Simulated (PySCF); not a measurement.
BClH4O2SSi, SMILES OB(O)S[SiH2]Cl.

Coordinates come from a B3LYP-D3(BJ)/def2-SVP optimisation. The structure was generated by enumeration, and PubChem lists no compound with its InChIKey, so it may never have been made. One conformer was computed; it need not be the lowest.

All values below come from PBE/def2-TZVP in PySCF.

The molecule is in vacuum.

### Question
Estimate the frontier levels, gap, dipole moment and polarisability. (Estimate from the structure and the level; the computed values follow.)

### Answer

| Property | Result |
|---|---|
| highest occupied level | -6.59 eV |
| lowest empty level | -1.04 eV |
| orbital gap | 5.55 eV |
| dipole moment | 1.96 D |
| quadrupole, principal values (traceless, Buckingham form, about the centre of nuclear charge) | -6.25, 1.64, 4.61 D·Å |
| mean static polarisability | 79.9 bohr³ (11.84 Å³) |
| polarisability, principal values | 64.8, 78.0, 96.8 bohr³ |
